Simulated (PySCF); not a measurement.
Be3, SMILES [Be]1[Be][Be]1. The structure is a stationary point at PBE-D3(BJ)/def2-TZVPD.

Computed with PBE-D3(BJ)/def2-TZVPD in PySCF.

Harmonic wavenumbers (cm⁻¹): 453, 453, 515. Rotational constants (GHz): 23.31, 23.31, 11.66; symmetry number 6.

Problem. Work out the zero-point energy and the ideal-gas rigid-rotor harmonic-oscillator thermochemistry at 298.15 K and 1 atm.

Solution. ZPE = ½ Σ hcν = ½ × 1421 cm⁻¹ = 2.03 kcal/mol. H − E(el) = 4.86 kcal/mol. Entropy in cal/(mol K): translation 35.82, rotation 17.89, vibration 2.20, total 55.91. G − E(el) = -11.81 kcal/mol. Cp = 11.87 cal/(mol K).
